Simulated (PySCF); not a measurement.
Gas-phase reaction: 2 SiH₄ + i-Si₄H₁₀ ⇌ 3 Si₂H₆

Energies from PySCF, thermal terms from the rigid-rotor harmonic-oscillator model, ideal gas at 1 bar. † marks an energy on the PBE0/def2-TZVP geometry and frequencies. MP2 freezes the core. All species are closed-shell singlets. MP2 isn't extrapolated to the basis-set limit.

HF/def2-TZVP† gives ΔH°(298 K) = 8 kJ.

Task: What do PBE/def2-TZVP†, MP2/def2-SVP†, MP2/def2-TZVPP† give?

Result: PBE/def2-TZVP†: 11 kJ; MP2/def2-SVP†: 28 kJ; MP2/def2-TZVPP†: 24 kJ. For scale, ΔH°(298 K) is 8 kJ at this level, 17 kJ at ωB97M-V/def2-TZVP†, and runs from 8 to 28 kJ over the 17 levels computed.
